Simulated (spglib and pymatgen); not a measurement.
**NbCoP: one structure**

Here is the system:

```yaml
crystal:
  lattice:
    - [6.13063, 0.00000, 0.00000]
    - [0.00000, 3.58545, 0.00000]
    - [0.00000, 0.00000, 6.93071]
  atoms:
    - { symbol: Nb, position: [0.52568, 0.25000, 0.67195] }
    - { symbol: Nb, position: [0.47432, 0.75000, 0.32805] }
    - { symbol: Nb, position: [0.97432, 0.75000, 0.17195] }
    - { symbol: Nb, position: [0.02568, 0.25000, 0.82805] }
    - { symbol: Co, position: [0.35450, 0.75000, 0.93890] }
    - { symbol: Co, position: [0.64550, 0.25000, 0.06110] }
    - { symbol: Co, position: [0.14550, 0.25000, 0.43890] }
    - { symbol: Co, position: [0.85450, 0.75000, 0.56110] }
    - { symbol: P, position: [0.78049, 0.25000, 0.38049] }
    - { symbol: P, position: [0.21951, 0.75000, 0.61951] }
    - { symbol: P, position: [0.71951, 0.75000, 0.88049] }
    - { symbol: P, position: [0.28049, 0.25000, 0.11951] }
```

### Question
Reduce this cell to its standard setting and name the space group.

### Answer
Orthorhombic, point group mmm, Pearson symbol oP12; the primitive cell holds 12 atoms. Sites, in one of the equivalent choices of origin:

Space group Pnma (No. 62); a = 6.131 Å, b = 3.585 Å, c = 6.931 Å, α = β = γ = 90.00°

```json
[
 {"atom": "Nb", "site": "4c", "symmetry": ".m.", "x": "0.0257", "y": "0.2500", "z": "0.8280"},
 {"atom": "Co", "site": "4c", "symmetry": ".m.", "x": "0.1455", "y": "0.2500", "z": "0.4389"},
 {"atom": "P", "site": "4c", "symmetry": ".m.", "x": "0.2805", "y": "0.2500", "z": "0.1195"}
]
```

Structure: Materials Project mp-21449, relaxed with DFT. By spglib and pymatgen, symprec 0.01 Å.
